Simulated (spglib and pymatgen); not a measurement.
```yaml
crystal:
  lattice:
    - [6.55891, 0.00000, 0.00000]
    - [0.00000, 7.30434, 0.00000]
    - [0.00000, 0.00000, 4.77057]
  atoms:
    - { symbol: Al, position: [0.01038, 0.25000, 0.91571] }
    - { symbol: Al, position: [0.98962, 0.75000, 0.08429] }
    - { symbol: Al, position: [0.48962, 0.75000, 0.41571] }
    - { symbol: Al, position: [0.51038, 0.25000, 0.58429] }
    - { symbol: Al, position: [0.17132, 0.44390, 0.36380] }
    - { symbol: Al, position: [0.82868, 0.55610, 0.63620] }
    - { symbol: Al, position: [0.32868, 0.55610, 0.86380] }
    - { symbol: Al, position: [0.67132, 0.44390, 0.13620] }
    - { symbol: Al, position: [0.67132, 0.05610, 0.13620] }
    - { symbol: Al, position: [0.32868, 0.94390, 0.86380] }
    - { symbol: Al, position: [0.82868, 0.94390, 0.63620] }
    - { symbol: Al, position: [0.17132, 0.05610, 0.36380] }
    - { symbol: Ni, position: [0.87108, 0.25000, 0.44428] }
    - { symbol: Ni, position: [0.12892, 0.75000, 0.55572] }
    - { symbol: Ni, position: [0.62892, 0.75000, 0.94428] }
    - { symbol: Ni, position: [0.37108, 0.25000, 0.05572] }
```

**Question.** Compute the reciprocal basis b1, b2, b3 (a_i·b_j = 2π δ_ij).

**Answer.** rows in 1/Å:
```
0.9580  0.0000  0.0000
0.0000  0.8602  0.0000
0.0000  0.0000  1.3171
```

Zone volume 1.085 Å⁻³.

**Question.** Reduce the Γ-centred 8×6×10 Monkhorst–Pack mesh by symmetry and time reversal: how many points are left?

**Answer.** 120 of 480.

The structure is the DFT-relaxed one (GGA, GGA+U or r2SCAN) of Materials Project entry mp-622209. (spglib and pymatgen; tolerance 0.01 Å.)
